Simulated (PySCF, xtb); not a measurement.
MgFI, SMILES [F][Mg][I].

GFN2-xTB (xtb 6.7.1) at its own geometry gives an orbital gap of 3.00 eV and a dipole moment of 3.91 D.

Geometry optimised at PBE0-D3(BJ)/def2-TZVP. The def2 effective core potentials stand for the cores of I; spin–orbit coupling is left out.

What does B3LYP/def2-TZVPD in PySCF give? (An estimate is asked for; the answer gives what the named calculation found.)

gap 5.47 eV (levels -7.63 and -2.16 eV), dipole 0.62 D.
